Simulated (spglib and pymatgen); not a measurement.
GdPtF7 structure problem

Space group P2₁/c (No. 14); a = 8.923 Å, b = 5.493 Å, c = 12.002 Å, α = γ = 90.00°, β = 117.98°

| atom | site | symmetry | x | y | z |
|---|---|---|---|---|---|
| Gd | 4e | 1 | 0.1876 | 0.7390 | 0.2643 |
| Pt | 4e | 1 | 0.2724 | 0.2434 | 0.0427 |
| F | 4e | 1 | 0.2933 | 0.0667 | 0.4138 |
| F | 4e | 1 | 0.7216 | 0.0594 | 0.0399 |
| F | 4e | 1 | 0.5185 | 0.2305 | 0.1397 |
| F | 4e | 1 | 0.0258 | 0.2557 | 0.4500 |
| F | 4e | 1 | 0.2743 | 0.5399 | 0.1317 |
| F | 4e | 1 | 0.2569 | 0.0594 | 0.1753 |
| F | 4e | 1 | 0.0360 | 0.4002 | 0.2310 |

Primitive lattice vectors (Å):
```
 8.9234   0.0000   0.0000
 0.0000   5.4930   0.0000
-5.6300   0.0000  10.5992
```

Question: Give the reciprocal lattice vectors (with 2π) and the volume of the Brillouin zone.

Answer: rows in 1/Å:
```
0.7041  0.0000  0.3740
0.0000  1.1438  0.0000
0.0000  0.0000  0.5928
```

Zone volume 0.4774 Å⁻³.

Question: How many irreducible k-points remain of a Γ-centred 3×4×2 mesh, with time reversal?

Answer: 12 of 24.

Coordinates from mp-17500 of the Materials Project (computed, not measured). Worked out with spglib and pymatgen to 0.01 Å.
